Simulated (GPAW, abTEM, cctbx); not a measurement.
## (NaCl)2(NaBr)2: the scripts behind a bonding study

Short scripts, each with its output. The cell is a (NaCl)2(NaBr)2 superlattice along [001] of the rock-salt type, started at the mean lattice constant and relaxed freely, with no substrate.

## 1. Build the all-electron density and subtract free atoms

```text
cell
1.0
     4.154922260    0.000000000    0.000000000
     0.000000000    4.154922260    0.000000000
     0.000000000    0.000000000   11.733469300
Br Cl Na
2 2 4
Direct
0.000000000 0.500000000 0.371114720
0.500000000 0.000000000 0.628885280
0.000000000 0.500000000 0.879414780
0.500000000 0.000000000 0.120585220
0.500000000 0.000000000 0.883231510
0.000000000 0.500000000 0.116768490
0.500000000 0.000000000 0.365875840
0.000000000 0.500000000 0.634124160
```

```python
import numpy as np
from ase.io import read
from ase.units import Bohr
from gpaw import GPAW, PW, FermiDirac
from gpaw.calculator import GPAW as OldGPAW
from gpaw.mpi import serial_comm, world
from scipy.special import erfc
from scipy.spatial import cKDTree

atoms = read("cell.vasp")
atoms.calc = GPAW(mode=PW(450), xc="PBE", kpts={"size": (6, 6, 2), "gamma": True},
                 occupations=FermiDirac(0.05), maxiter=120, symmetry={"tolerance": 1e-5}, txt="scf.txt")
atoms.get_potential_energy()
rho = atoms.calc.get_all_electron_density(gridrefinement=2)
moments = atoms.get_magnetic_moments() if atoms.calc.get_number_of_spins() == 2 else np.zeros(len(atoms))
total = atoms.get_magnetic_moment() if moments.any() else 0.0
if world.rank == 0:
    free = OldGPAW(mode=PW(450), xc="PBE", txt=None, communicator=serial_comm)
    neutral = atoms.copy()
    neutral.set_initial_magnetic_moments(None)
    free.initialize(neutral)
    free.set_positions(neutral)
    drho = rho - free.get_all_electron_density(gridrefinement=2)
    # GPAW starts from confined atoms: exchange their smooth part for that of the datasets' free atoms
    h = np.stack(np.meshgrid(*[np.fft.fftfreq(n, 1 / n) for n in drho.shape], indexing="ij"), -1)
    gabs = np.linalg.norm(h @ atoms.cell.reciprocal(), axis=-1)
    tails = np.fft.fftn(free.get_pseudo_density(gridrefinement=2))
    g, form, v0 = np.linspace(0, gabs.max(), 1500), {}, 0
    for e in set(atoms.symbols):
        idx = atoms.symbols.search(e)
        d = free.setups[idx[0]].data
        r, w = d.rgd.r_g * Bohr, d.rgd.r_g**2 * d.rgd.dr_g
        j0 = np.sinc(2 * g[:, None] * r)
        smooth = sum(f * p**2 for f, p in zip(d.f_j, d.phit_jg)) + np.sqrt(4 * np.pi) * d.nct_g
        full = sum(f * p**2 for f, p in zip(d.f_j, d.phi_jg)) + np.sqrt(4 * np.pi) * d.nc_g
        phase = sum(np.exp(-2j * np.pi * h @ s) for s in atoms.get_scaled_positions()[idx])
        tails -= np.interp(gabs, g, j0 @ (smooth * w)) * phase * drho.size / atoms.get_volume()
        form[e] = j0 @ (full * w)
        v0 += 2 * np.pi / 3 * 14.3996 * (full * w * r**2).sum() * len(idx)  # V A^3
    tails *= 0.5 * erfc((gabs - 1.8) / 0.25)  # the tails differ at long wavelengths alone
    drho += np.fft.ifftn(tails).real  # crystal minus superposed spherical free atoms
    np.save("drho.npy", drho)
    dv = atoms.get_volume() / drho.size
    print("grid", drho.shape, " electrons %.3f" % (rho.sum() * dv), " moved by bonding %.3f e" % (abs(drho).sum() * dv / 2))
    pts = np.indices(drho.shape).reshape(3, -1).T / drho.shape @ atoms.cell
    shifts = (np.indices((3, 3, 3)).reshape(3, -1).T - 1) @ atoms.cell
    images = (atoms.positions[None] + shifts[:, None]).reshape(-1, 3)
    dist, idx = cKDTree(images).query(pts, k=4)
    out = drho.ravel()[dist[:, 0] > 0.5]
    print("deformation density beyond 0.5 A of the nuclei: max %.3f, min %.3f e/A^3" % (out.max(), out.min()))
    tie = dist < dist[:, :1] + 1e-4
    q = -np.bincount((idx % len(atoms))[tie], (drho.ravel()[:, None] / tie.sum(1, keepdims=True) * tie)[tie], len(atoms)) * dv
    print("atom        x       y       z   Voronoi charge  moment")
    for a, s, c, m in zip(atoms, atoms.get_scaled_positions(), q, moments):
        print("%-2s%-3d %7.4f %7.4f %7.4f %10.3f %10.2f" % (a.symbol, a.index + 1, *s, c, m))
    np.savez("free.npz", g=g, **form)
    print("mean inner potential of superposed free atoms %.3f V" % (v0 / atoms.get_volume()))
    print("total magnetic moment %.3f muB" % total)
```

```console
$ OMP_NUM_THREADS=1 mpirun -n 4 gpaw python run.py > gpaw.log
```

```text
grid (42, 42, 120)  electrons 148.000  moved by bonding 1.261 e
deformation density beyond 0.5 A of the nuclei: max 0.055, min -0.019 e/A^3
atom        x       y       z   Voronoi charge  moment
Br1    0.0000  0.5000  0.3711     -0.238       0.00
Br2    0.5000  0.0000  0.6289     -0.238       0.00
Cl3    0.0000  0.5000  0.8794     -0.270       0.00
Cl4    0.5000  0.0000  0.1206     -0.270       0.00
Na5    0.5000  0.0000  0.8832      0.270       0.00
Na6    0.0000  0.5000  0.1168      0.270       0.00
Na7    0.5000  0.0000  0.3659      0.238       0.00
Na8    0.0000  0.5000  0.6341      0.238       0.00
mean inner potential of superposed free atoms 10.124 V
total magnetic moment 0.000 muB
```

Time: 37 s on 4 cores of Arm Neoverse N1 (shared host), peak memory 0.9 GiB.

## 2. Fourier-transform the difference

```python
from cctbx import adptbx, crystal, miller, xray
from cctbx.eltbx import tiny_pse
import numpy as np

cs = crystal.symmetry(unit_cell=(4.1549, 4.1549, 11.7335, 90, 90, 90), space_group_symbol='Hall: P 4ab 2ab -1ab')  # P4/nmm
atoms = [  # label, site, U (iso, or U11 U22 U33 U12 U13 U23 in A^2), occupancy
    ("Br1", (0, 0.5, 0.37111), 0.0000, 1),
    ("Cl1", (0, 0.5, 0.87941), 0.0000, 1),
    ("Na1", (0.5, 0, 0.88323), 0.0000, 1),
    ("Na2", (0.5, 0, 0.36588), 0.0000, 1),
]
xs = xray.structure(crystal_symmetry=cs)
for label, site, u, occ in atoms:
    u = adptbx.u_cif_as_u_star(cs.unit_cell(), u) if isinstance(u, tuple) else u
    xs.add_scatterer(xray.scatterer(label, site=site, u=u, occupancy=occ))
xs.scattering_type_registry(table="wk1995")
drho = np.load("drho.npy")
T = np.array([[1, 0, 0], [0, 1, 0], [0, 0, 1]])  # conventional axes in terms of the primitive ones
dF = np.fft.ifftn(drho) * 202.55933  # electrons a conventional cell, indexed by primitive hkl
ms = miller.build_set(cs, anomalous_flag=False, d_min=0.9).sort("resolution")
iam = ms.structure_factors_from_scatterers(xs, algorithm="direct").f_calc()
p1 = xs.expand_to_p1()
z = np.array([tiny_pse.table(sc.scattering_type).atomic_number() for sc in p1.scatterers()])
x = np.array(p1.sites_frac())
free = np.load("free.npz")
print("static structure factors of the conventional cell: F in electrons, V (Mott-Bethe) in volts")
print("   h  k  l      d  |F| table  |F| free   |F| DFT   change   |V| free  |V| DFT  change %")
for h, d, table in list(zip(ms.indices(), ms.d_spacings().data(), iam.data()))[:16]:
    df = dF[tuple(np.rint(np.linalg.solve(T, h)).astype(int))]
    phase = np.exp(2j * np.pi * x @ h)
    f = sum(np.interp(1 / d, free["g"], free[sc.scattering_type]) * p for sc, p in zip(p1.scatterers(), phase))
    fz = (z * phase).sum()
    c = 14.3996 * d * d / (np.pi * cs.unit_cell().volume())
    v0, v1 = abs(fz - f) * c, abs(fz - f - df) * c
    print("%4d%3d%3d %7.4f %9.3f %9.3f %9.3f %8.3f %9.3f %8.3f %8s" % (h + (d, abs(table), abs(f), abs(f + df), abs(f + df) - abs(f), v0, v1, "%.1f" % (100 * (v1 / v0 - 1)) if v0 > 0.02 else "-")))
```

```console
$ python run.py
```

```text
static structure factors of the conventional cell: F in electrons, V (Mott-Bethe) in volts
   h  k  l      d  |F| table  |F| free   |F| DFT   change   |V| free  |V| DFT  change %
   0  0  1 11.7335    21.729    21.729    21.720   -0.009     0.456    0.483      6.0
   0  0  2  5.8667     1.720     1.719     1.719   -0.001     0.049    0.049      1.3
   1  0  1  3.9166    24.001    24.002    23.969   -0.033     0.567    0.579      2.0
   0  0  3  3.9112    32.922    32.927    32.960    0.033     1.081    1.070     -1.1
   1  0  2  3.3907    51.669    51.717    52.498    0.781     2.188    1.984     -9.3
   1  1  0  2.9380   119.090   119.074   119.563    0.489     5.650    5.554     -1.7
   0  0  4  2.9334   117.766   117.751   118.229    0.478     5.581    5.488     -1.7
   1  1  1  2.8500    19.947    19.958    19.862   -0.096     0.352    0.370      5.0
   1  0  3  2.8479    22.280    22.276    22.170   -0.106     0.480    0.499      4.1
   1  1  2  2.6270     1.581     1.581     1.576   -0.005     0.031    0.032      2.7
   1  0  4  2.3963     2.386     2.387     2.377   -0.010     0.027    0.028      5.1
   1  1  3  2.3490    29.868    29.856    29.823   -0.032     0.774    0.778      0.5
   0  0  5  2.3467     8.628     8.650     8.593   -0.057     0.147    0.140     -4.8
   2  0  0  2.0774   104.818   104.718   104.624   -0.094     4.227    4.236      0.2
   1  1  4  2.0758   103.664   103.568   103.471   -0.097     4.178    4.187      0.2
   2  0  1  2.0456    18.850    18.838    18.793   -0.044     0.288    0.292      1.5
```

Time: 0.53 s on 1 core of Arm Neoverse N1 (shared host), peak memory 0.08 GiB.

## 3. Propagate a plane wave with and without the bonding term

```python
import abtem
import numpy as np
from ase.build import make_supercell
from ase.io import read

abtem.config.set({"dask.lazy": False, "fft": "fftw", "diagnostics.progress_bar": False})
M = [[0, 1, 0], [0, 0, 1], [1, 0, 0]]  # rows: x, y and beam direction in the primitive cell's axes
unit = make_supercell(read("cell.vasp"), M)
unit.set_cell(list(unit.cell.lengths()) + [90, 90, 90], scale_atoms=True)
unit.positions[:, 2] += 0.5194  # keeps atomic planes off the slice boundaries
unit.wrap()
slab = unit * (1, 1, 144)
print(slab.get_chemical_formula(), "| box %.2f x %.2f x %.2f A" % tuple(slab.cell.lengths()))

# change of the potential by bonding, from the DFT deformation density (Poisson's equation term by term)
drho = np.load("drho.npy")
prim = read("cell.vasp")
h = np.stack(np.meshgrid(*[np.fft.fftfreq(n, 1 / n) for n in drho.shape], indexing="ij"), -1).reshape(-1, 3).astype(int)
g2 = ((h @ prim.cell.reciprocal()) ** 2).sum(1)
keep = (g2 > 0) & (g2 < 2.5**2)
shape = (119, 336, 24)
vg = np.zeros(shape, complex)
hm = h[keep] @ np.array(M).T
move = np.exp(-2j * np.pi * hm[:, 2] * (0.5194 / unit.cell[2, 2] - 0.5 / shape[2]))  # the same shift, sampled at mid-points
vg[tuple(hm.T % np.array(shape)[:, None])] = -14.3996 / np.pi * (np.fft.fftn(drho).ravel() / drho.size)[keep] / g2[keep] * move
dV = np.fft.ifftn(vg).real * vg.size
dV = dV.reshape(119, 336, 4, 6).mean(3) * unit.cell[2, 2] / 4  # V A, projected in each slice
dV = np.tile(dV.transpose(2, 0, 1), (144, 1, 1))


def build(atoms):
    p = abtem.Potential(atoms, gpts=(119, 336), slice_thickness=[slab.cell[2, 2] / 576] * 576,
                        parametrization="lobato", projection="infinite", exit_planes=48).build()
    p.array[:] += BONDING * dV
    return p


def potentials():
    yield build(slab)  # atoms at rest


for label, BONDING in (("IAM", 0.0), ("DFT", 1.0)):
    print("=====", label)
    potential = build(slab)
    print("grid", potential.gpts, "slices", potential.num_slices)
    thickness = potential.exit_thicknesses
    wave = abtem.PlaneWave(energy=300000)
    dp = np.mean([wave.multislice(p).diffraction_patterns(max_angle="valid").array for p in potentials()], axis=0)
    hkl = [(0, 0, 0), (0, 0, 1), (0, 0, 2), (0, 1, 0), (0, 1, 1), (0, 0, 3), (0, 1, 2)]
    nx, ny = dp.shape[-2:]
    print("intensity of each beam, fraction of the incident wave")
    print("  t (A)" + "".join("%9s" % " ".join(map(str, h)) for h in hkl) + "  diffuse    total")
    grid = np.zeros((nx, ny), bool)
    grid[nx // 2 % 1::1, ny // 2 % 1::1] = True
    for t, a in list(zip(thickness, dp))[1:]:
        idx = [np.rint(np.array(M) @ np.linalg.solve([[1, 0, 0], [0, 1, 0], [0, 0, 1]], h)).astype(int) for h in hkl]
        print("%7.1f" % t + "".join("%9.5f" % a[nx // 2 + i[0] * 1, ny // 2 + i[1] * 1] for i in idx) + "%9.4f%9.4f" % (a[~grid].sum(), a.sum()))
```

```console
$ python run.py
```

```text
Br288Cl288Na576 | box 4.15 x 11.73 x 598.31 A
===== IAM
grid (119, 336) slices 576
intensity of each beam, fraction of the incident wave
  t (A)    0 0 0    0 0 1    0 0 2    0 1 0    0 1 1    0 0 3    0 1 2  diffuse    total
   49.9  0.78062  0.00056  0.00000  0.00000  0.00049  0.00035  0.00356   0.0000   0.9990
   99.7  0.60868  0.00579  0.00002  0.00000  0.00416  0.00199  0.00853   0.0000   0.9970
  149.6  0.38834  0.00923  0.00007  0.00000  0.00519  0.00622  0.02037   0.0000   0.9958
  199.4  0.30513  0.00762  0.00007  0.00000  0.00336  0.00458  0.06717   0.0000   0.9938
  249.3  0.23586  0.00806  0.00004  0.00000  0.00311  0.00544  0.07958   0.0000   0.9926
  299.2  0.12653  0.00167  0.00002  0.00000  0.00105  0.00024  0.07483   0.0000   0.9906
  349.0  0.08980  0.01426  0.00001  0.00001  0.00898  0.00235  0.06299   0.0000   0.9892
  398.9  0.16827  0.02465  0.00003  0.00002  0.01100  0.00361  0.03530   0.0000   0.9870
  448.7  0.36578  0.03667  0.00001  0.00001  0.01297  0.00553  0.04124   0.0000   0.9862
  498.6  0.48910  0.02590  0.00001  0.00001  0.00505  0.00207  0.03290   0.0000   0.9853
  548.4  0.56354  0.01891  0.00010  0.00001  0.00369  0.01010  0.02744   0.0000   0.9843
  598.3  0.50058  0.03137  0.00022  0.00000  0.00770  0.01775  0.01866   0.0000   0.9832
===== DFT
grid (119, 336) slices 576
intensity of each beam, fraction of the incident wave
  t (A)    0 0 0    0 0 1    0 0 2    0 1 0    0 1 1    0 0 3    0 1 2  diffuse    total
   49.9  0.78191  0.00053  0.00000  0.00000  0.00048  0.00038  0.00341   0.0000   0.9990
   99.7  0.60465  0.00577  0.00002  0.00000  0.00415  0.00186  0.00937   0.0000   0.9970
  149.6  0.37771  0.00967  0.00006  0.00000  0.00525  0.00556  0.02059   0.0000   0.9958
  199.4  0.28437  0.00844  0.00006  0.00000  0.00352  0.00394  0.06607   0.0000   0.9938
  249.3  0.22736  0.00947  0.00004  0.00000  0.00342  0.00492  0.07990   0.0000   0.9927
  299.2  0.13619  0.00198  0.00002  0.00000  0.00077  0.00045  0.07413   0.0000   0.9907
  349.0  0.11548  0.01321  0.00002  0.00001  0.00798  0.00178  0.06373   0.0000   0.9893
  398.9  0.19579  0.02376  0.00004  0.00002  0.01034  0.00321  0.03023   0.0000   0.9872
  448.7  0.41468  0.03728  0.00002  0.00001  0.01317  0.00578  0.02881   0.0000   0.9862
  498.6  0.55786  0.02879  0.00001  0.00001  0.00590  0.00222  0.02217   0.0000   0.9854
  548.4  0.64672  0.01740  0.00007  0.00001  0.00287  0.00826  0.01781   0.0000   0.9842
  598.3  0.55609  0.02529  0.00019  0.00000  0.00611  0.01536  0.01443   0.0000   0.9833
```

Time: 27 s.

## 4. Rock the beam across one reflection

```python
import abtem
import numpy as np
from ase.build import make_supercell
from ase.io import read

abtem.config.set({"dask.lazy": False, "fft": "fftw", "diagnostics.progress_bar": False})
M = [[0, 1, 0], [0, 0, 1], [1, 0, 0]]  # rows: x, y and beam direction in the primitive cell's axes
unit = make_supercell(read("cell.vasp"), M)
unit.set_cell(list(unit.cell.lengths()) + [90, 90, 90], scale_atoms=True)
unit.positions[:, 2] += 1.0387  # keeps atomic planes off the slice boundaries
unit.wrap()
slab = unit * (1, 1, 120)
print(slab.get_chemical_formula(), "| box %.2f x %.2f x %.2f A" % tuple(slab.cell.lengths()))

# change of the potential by bonding, from the DFT deformation density (Poisson's equation term by term)
drho = np.load("drho.npy")
prim = read("cell.vasp")
h = np.stack(np.meshgrid(*[np.fft.fftfreq(n, 1 / n) for n in drho.shape], indexing="ij"), -1).reshape(-1, 3).astype(int)
g2 = ((h @ prim.cell.reciprocal()) ** 2).sum(1)
keep = (g2 > 0) & (g2 < 2.5**2)
shape = (93, 261, 24)
vg = np.zeros(shape, complex)
hm = h[keep] @ np.array(M).T
move = np.exp(-2j * np.pi * hm[:, 2] * (1.0387 / unit.cell[2, 2] - 0.5 / shape[2]))  # the same shift, sampled at mid-points
vg[tuple(hm.T % np.array(shape)[:, None])] = -14.3996 / np.pi * (np.fft.fftn(drho).ravel() / drho.size)[keep] / g2[keep] * move
dV = np.fft.ifftn(vg).real * vg.size
dV = dV.reshape(93, 261, 2, 12).mean(3) * unit.cell[2, 2] / 2  # V A, projected in each slice
dV = np.tile(dV.transpose(2, 0, 1), (120, 1, 1))


def build(atoms):
    p = abtem.Potential(atoms, gpts=(93, 261), slice_thickness=[slab.cell[2, 2] / 240] * 240,
                        parametrization="lobato", projection="infinite", exit_planes=60).build()
    p.array[:] += BONDING * dV
    return p


def potentials():
    yield build(slab)  # atoms at rest


for label, BONDING in (("IAM", 0.0), ("DFT", 1.0)):
    print("=====", label)
    potential = build(slab)
    print("grid", potential.gpts, "slices", potential.num_slices)
    thickness = potential.exit_thicknesses
    h = np.array(M) @ np.linalg.solve(np.array([[1, 0, 0], [0, 1, 0], [0, 0, 1]]), [0, 1, 1])
    ix, iy = round(h[0]) * 1, round(h[1]) * 1
    gxy = h[:2] / unit.cell.lengths()[:2]
    along = gxy / np.hypot(*gxy)
    across = np.array([-along[1], along[0]])
    bragg = 500 * abtem.PlaneWave(energy=300000).wavelength * np.hypot(*gxy)
    print("Bragg angle %.3f mrad; beam tilted 55 mrad off the zone axis across the row" % bragg)
    print("dark-field intensity of 0 1 1 against tilt along the row, in Bragg angles")
    print("  t (A)" + "".join("%8.2f" % s for s in [0.2, 0.4, 0.6, 0.8, 1.0, 1.2, 1.4, 1.6, 1.8, 2.0, 2.2, 2.4, 2.6]))
    rows = []
    row = [(n * ix, n * iy) for n in range(-8, 9)]
    for s in [0.2, 0.4, 0.6, 0.8, 1.0, 1.2, 1.4, 1.6, 1.8, 2.0, 2.2, 2.4, 2.6]:
        tilt = -s * bragg * along + 55 * across
        dp = abtem.PlaneWave(energy=300000, tilt=tuple(tilt)).multislice(potential).diffraction_patterns(max_angle="valid").array
        rows.append(dp[:, dp.shape[1] // 2 + ix, dp.shape[2] // 2 + iy])
        if s == 1.0:
            cx, cy = dp.shape[1] // 2, dp.shape[2] // 2
            share = sum(dp[:, cx + i, cy + j] for i, j in row if abs(i) < cx and abs(j) < cy) / dp.sum(axis=(1, 2))
            total = dp.sum(axis=(1, 2))
    for t, a in list(zip(thickness, np.array(rows).T))[1:]:
        print("%7.1f" % t + "".join("%8.4f" % v for v in a))
    print("at the Bragg tilt, share in the row:", share[1:].round(3).tolist(), "total:", total[1:].round(3).tolist())
```

```console
$ python run.py
```

```text
Br240Cl240Na480 | box 4.15 x 11.73 x 498.59 A
===== IAM
grid (93, 261) slices 240
Bragg angle 2.513 mrad; beam tilted 55 mrad off the zone axis across the row
dark-field intensity of 0 1 1 against tilt along the row, in Bragg angles
  t (A)    0.20    0.40    0.60    0.80    1.00    1.20    1.40    1.60    1.80    2.00    2.20    2.40    2.60
  124.6  0.0015  0.0015  0.0015  0.0015  0.0015  0.0015  0.0014  0.0014  0.0014  0.0014  0.0014  0.0014  0.0014
  249.3  0.0053  0.0054  0.0055  0.0057  0.0058  0.0057  0.0055  0.0051  0.0047  0.0042  0.0038  0.0034  0.0032
  373.9  0.0110  0.0112  0.0115  0.0119  0.0122  0.0122  0.0125  0.0123  0.0115  0.0097  0.0072  0.0050  0.0034
  498.6  0.0166  0.0173  0.0195  0.0205  0.0210  0.0201  0.0202  0.0202  0.0195  0.0150  0.0097  0.0065  0.0040
at the Bragg tilt, share in the row: [0.9150000214576721, 0.9259999990463257, 0.8799999952316284, 0.8679999709129333] total: [1.0, 0.9990000128746033, 0.9990000128746033, 0.9990000128746033]
===== DFT
grid (93, 261) slices 240
Bragg angle 2.513 mrad; beam tilted 55 mrad off the zone axis across the row
dark-field intensity of 0 1 1 against tilt along the row, in Bragg angles
  t (A)    0.20    0.40    0.60    0.80    1.00    1.20    1.40    1.60    1.80    2.00    2.20    2.40    2.60
  124.6  0.0016  0.0016  0.0015  0.0015  0.0015  0.0015  0.0015  0.0015  0.0015  0.0015  0.0015  0.0015  0.0015
  249.3  0.0056  0.0057  0.0058  0.0060  0.0061  0.0060  0.0058  0.0054  0.0050  0.0045  0.0040  0.0037  0.0034
  373.9  0.0116  0.0117  0.0121  0.0126  0.0129  0.0128  0.0131  0.0130  0.0121  0.0102  0.0076  0.0054  0.0037
  498.6  0.0175  0.0182  0.0205  0.0216  0.0221  0.0211  0.0212  0.0213  0.0206  0.0158  0.0103  0.0069  0.0043
at the Bragg tilt, share in the row: [0.9179999828338623, 0.9279999732971191, 0.8799999952316284, 0.8700000047683716] total: [1.0, 0.9990000128746033, 0.9990000128746033, 0.9990000128746033]
```

Time: 47 s.

[Outputs are excerpts: Python notices, other lines and further rows are left out; steps that failed or that the build refused (PBEsol, TPSS) are not shown.]

[Logs are printed without paths, hosts, clocks, repeated set-up lines and the standing remarks that a program may print on its own settings, such as how far it seeks lower states.]
